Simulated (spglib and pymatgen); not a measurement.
Simulated powder pattern, Cu Kα, λ = 1.54184 Å (kinematic, ideal powder, no thermal factors, no anomalous dispersion; the 14 strongest lines at most, above 1 %, up to 2θ = 90°):

```
2θ (°)  I/Imax (%)
------  ----------
15.07           28
19.61           18
21.29           26
22.09           54
22.53           48
23.72           49
25.40          100
25.94           91
27.29           64
27.54           71
27.77           28
31.53           30
36.20           21
36.91           21
```

Task: To which candidate does the pattern belong?
A. CsCe(PO3)4, P2₁ (No. 4), a = 7.2968 Å, b = 9.3601 Å, c = 8.9551 Å, α = γ = 90.00°, β = 99.59°
B. Cs2GeP4O13, P-1 (No. 2), a = 5.0558 Å, b = 8.0206 Å, c = 16.2295 Å, α = 84.54°, β = 84.31°, γ = 80.84°
C. Cu3Ge(PO5)2, P2₁/m (No. 11), a = 4.6928 Å, b = 8.3999 Å, c = 9.6607 Å, α = γ = 90.00°, β = 103.89°
D. CsP2H5O8, P-1 (No. 2), a = 6.9916 Å, b = 8.0079 Å, c = 8.1843 Å, α = 76.17°, β = 69.49°, γ = 86.99°

Result: B, Cs2GeP4O13, P-1 (No. 2), a = 5.0558 Å, b = 8.0206 Å, c = 16.2295 Å, α = 84.54°, β = 84.31°, γ = 80.84°

Other candidates: CsCe(PO3)4, DFT-relaxed, Materials Project mp-1213689; Cu3Ge(PO5)2, DFT-relaxed, Materials Project mp-1202152; CsP2H5O8, DFT-relaxed, Materials Project mp-1198194.

The structure is the DFT-relaxed one (GGA, GGA+U or r2SCAN) of Materials Project entry mp-560216. (spglib and pymatgen; tolerance 0.01 Å.)
